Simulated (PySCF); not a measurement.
Gas-phase reaction: 6 C3H8 + C2H2 (acetylene) ⇌ 5 C4H10 (n-butane)

Computed with PySCF and rigid-rotor harmonic-oscillator thermochemistry at 1 bar. The comparison is the NASA 1993 polynomial table, which mixes measured and estimated data. † marks an energy on the PBE0/def2-TZVP geometry and frequencies. MP2 and CCSD(T) freeze the core. All species are closed-shell singlets. MP2 isn't extrapolated to the basis-set limit. CCSD(T) isn't extrapolated to the basis-set limit.

MP2/def2-TZVPP† gives ΔH°(298 K) = -236.9 kJ.

What does CCSD(T)/def2-SVP† give, and where does the table lie?

CCSD(T)/def2-SVP†: -247.1 kJ. Table: -229.1 kJ.
